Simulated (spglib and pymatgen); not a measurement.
## Eu2ReO5: a form to analyse

```cif
data_Eu8O20Re4
_chemical_formula_sum 'Eu8 Re4 O20'
_space_group_name_H-M_alt 'P4/n :1'
_space_group_IT_number 85
_space_group_name_Hall 'P 4ab -1ab'
_cell_length_a 8.77963
_cell_length_b 8.77963
_cell_length_c 5.98028
_cell_angle_alpha 90.000
_cell_angle_beta 90.000
_cell_angle_gamma 90.000
loop_
_space_group_symop_operation_xyz
  'x, y, z'
  '-y+1/2, x+1/2, z'
  '-x, -y, z'
  'y+1/2, -x+1/2, z'
  '-x+1/2, -y+1/2, -z'
  'y, -x, -z'
  'x+1/2, y+1/2, -z'
  '-y, x, -z'
loop_
_atom_site_label
_atom_site_type_symbol
_atom_site_symmetry_multiplicity
_atom_site_Wyckoff_symbol
_atom_site_fract_x
_atom_site_fract_y
_atom_site_fract_z
_atom_site_occupancy
Eu1 Eu 8 g 0.36010 0.35348 0.24836 1
Re1 Re 2 c 0.50000 0.00000 0.45227 1
Re2 Re 2 c 0.00000 0.50000 0.14547 1
O1 O 2 b 0.50000 0.50000 0.50000 1
O2 O 2 a 0.00000 0.00000 0.00000 1
O3 O 8 g 0.08896 0.30706 0.09209 1
O4 O 8 g 0.30695 0.08842 0.39315 1
```

With the formal charges Eu +3, Re +4, O -2, give the electrostatic site potentials and the Ewald energy per formula unit.

Ewald energy -275.79 eV per Eu2ReO5 (-26610 kJ/mol). Potentials: Eu (8g) -30.72 V, Re (2c at 0.500, 0.000, 0.452) -36.49 V, Re (2c at 0.000, 0.500, 0.145) -36.80 V, O (2b) 19.08 V, O (2a) 18.39 V, O (8g at 0.089, 0.307, 0.092) 22.69 V, O (8g at 0.307, 0.088, 0.393) 23.12 V (zero of potential: the cell average). This is the point-charge term alone, without repulsion, polarisation or covalency.

Structure: Materials Project mp-20209, relaxed with DFT. By spglib and pymatgen, symprec 0.01 Å.
